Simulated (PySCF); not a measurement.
Gas-phase reaction: BCl₃.NH₃ + BHCl₂ ⇌ 2 BCl₂ + HCl + NH₃

Method: PySCF energies plus ideal-gas RRHO corrections (1 bar). † marks an energy on the PBE0/def2-TZVP geometry and frequencies; other levels use their own. MP2 and CCSD(T) freeze the core. 6-31G* has spherical d functions here. Open shells (unrestricted): BCl₂ (multiplicity 2); the rest are closed-shell singlets. Adducts (BCl₃.NH₃) have no counterpoise correction, and HF, PBE, BLYP, B3LYP and PBE0 lack dispersion. BCl₃.NH₃: computed as isolated molecules; such fragments, hydroxides, amides, oligomers or adducts are transient or little studied in the gas. MP2 isn't extrapolated to the basis-set limit; its ΔH°(298 K) is 630.0 kJ in def2-SVP and 616.5 kJ in def2-TZVPP. CCSD(T) isn't extrapolated to the basis-set limit; its ΔH°(298 K) is 609.5 kJ in def2-SVP and 593.2 kJ in def2-TZVPP. The harmonic model lacks anharmonicity and excited electronic states, which grow with temperature; levels with a mode under 35 cm⁻¹ are left out. Internal rotation in BCl₃.NH₃ is treated as a harmonic vibration of one conformer, which makes the entropy rough.

ΔH° and ΔS° at 298 K: CCSD(T)/def2-TZVPP† 593 kJ, 321 J/K; HF/6-31G* 519 kJ, 325 J/K; HF/def2-TZVP† 480 kJ, 321 J/K; MP2/def2-TZVPP† 616 kJ, 321 J/K; PBE0/def2-QZVP† 576 kJ, 321 J/K.

### Question
With the heat capacities included, give log10 K (1 bar) at 1000, 1200, 1400, 1600, 2500 K from CCSD(T)/def2-TZVPP†, HF/6-31G*, HF/def2-TZVP†, MP2/def2-TZVPP†, PBE0/def2-QZVP†.

### Answer
```tsv
T (K)	CCSD(T)/def2-TZVPP†	HF/6-31G*	HF/def2-TZVP†	MP2/def2-TZVPP†	PBE0/def2-QZVP†
1000	-14.4	-10.2	-8.5	-15.6	-13.5
1200	-9.3	-5.8	-4.4	-10.3	-8.6
1400	-5.7	-2.6	-1.5	-6.6	-5.1
1600	-3.1	-0.3	0.6	-3.8	-2.5
2500	3.5	5.4	5.9	3.0	3.9
```
